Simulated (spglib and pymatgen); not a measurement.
# Se in P2₁/c

Space group P2₁/c (No. 14); a = 9.631 Å, b = 8.272 Å, c = 13.280 Å, α = γ = 90.00°, β = 93.37°

| atom | site | symmetry | x | y | z |
|---|---|---|---|---|---|
| Se | 4e | 1 | 0.5731 | 0.3103 | 0.4113 |
| Se | 4e | 1 | 0.7576 | 0.2702 | 0.0223 |
| Se | 4e | 1 | 0.7621 | 0.0964 | 0.1626 |
| Se | 4e | 1 | 0.0587 | 0.4110 | 0.3591 |
| Se | 4e | 1 | 0.1640 | 0.1707 | 0.4171 |
| Se | 4e | 1 | 0.1494 | 0.3361 | 0.0936 |
| Se | 4e | 1 | 0.3629 | 0.2444 | 0.1651 |
| Se | 4e | 1 | 0.6685 | 0.4736 | 0.2888 |

Task: Expand the sites to the full conventional cell.

Result: 32 atoms, in fractional coordinates:

```tsv
atom	x	y	z
Se	0.4269	0.6897	0.5887
Se	0.4269	0.8103	0.0887
Se	0.5731	0.1897	0.9113
Se	0.5731	0.3103	0.4113
Se	0.2424	0.7298	0.9777
Se	0.2424	0.7702	0.4777
Se	0.7576	0.2298	0.5223
Se	0.7576	0.2702	0.0223
Se	0.2379	0.5964	0.3374
Se	0.2379	0.9036	0.8374
Se	0.7621	0.0964	0.1626
Se	0.7621	0.4036	0.6626
Se	0.0587	0.0890	0.8591
Se	0.0587	0.4110	0.3591
Se	0.9413	0.5890	0.6409
Se	0.9413	0.9110	0.1409
Se	0.1640	0.1707	0.4171
Se	0.1640	0.3293	0.9171
Se	0.8360	0.6707	0.0829
Se	0.8360	0.8293	0.5829
Se	0.1494	0.1639	0.5936
Se	0.1494	0.3361	0.0936
Se	0.8506	0.6639	0.9064
Se	0.8506	0.8361	0.4064
Se	0.3629	0.2444	0.1651
Se	0.3629	0.2556	0.6651
Se	0.6371	0.7444	0.3349
Se	0.6371	0.7556	0.8349
Se	0.3315	0.5264	0.7112
Se	0.3315	0.9736	0.2112
Se	0.6685	0.0264	0.7888
Se	0.6685	0.4736	0.2888
```

Structure: Materials Project mp-542605, relaxed with DFT. By spglib and pymatgen, symprec 0.01 Å.
